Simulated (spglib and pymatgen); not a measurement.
# NbPd$_{2}$: a form to analyse

Data:

```
NbPd2
1.0
   -1.41762     1.97229     4.22046
    1.41762    -1.97229     4.22046
    1.41762     1.97229    -4.22046
Nb Pd
1 2
Direct
  0.00000   0.00000   0.00000
  0.66658   0.66658   0.00000
  0.33342   0.33342   0.00000
```

Q: Reduce this cell to its standard setting and name the space group.

A: Orthorhombic, point group mmm, Pearson symbol oI6; the primitive cell holds 3 atoms. Sites, in one of the equivalent choices of origin:

Space group Immm (No. 71); a = 2.835 Å, b = 3.945 Å, c = 8.441 Å, α = 90.00°, β = 90.00°, γ = 90.00°

```
atom  site  symmetry       x       y       z
----  ----  --------  ------  ------  ------
Nb      2a       mmm  0.0000  0.0000  0.0000
Pd      4i       mm2  0.0000  0.0000  0.3334
```

Coordinates from mp-1018151 of the Materials Project (computed, not measured). Analysis: spglib and pymatgen, 0.01 Å.
